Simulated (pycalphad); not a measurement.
Source of the numbers: pycalphad with the COST 507 light-alloy database (1999); pressure 1 atm. These are 1990s assessments: newer ones move some temperatures and phases. Diffusion is slow at the low end, where real alloys seldom reach equilibrium.

### Question
How does the equilibrium phase assembly of Al-13.75Cu (wt.%) change on cooling from 827 °C to 127 °C?

### Answer
```json
[
 {"T (°C)": "622.4", "phases above": "liquid", "phases below": "fcc + liquid"},
 {"T (°C)": "547.6", "phases above": "fcc + liquid", "phases below": "ALCU_THETA + fcc"}
]
```
Changes were sought between steps of 25 K, so a narrower field can be missed.

Database names, with the compositions (at.%) that they take in these runs: ALCU_THETA: Al 67 Cu 32.
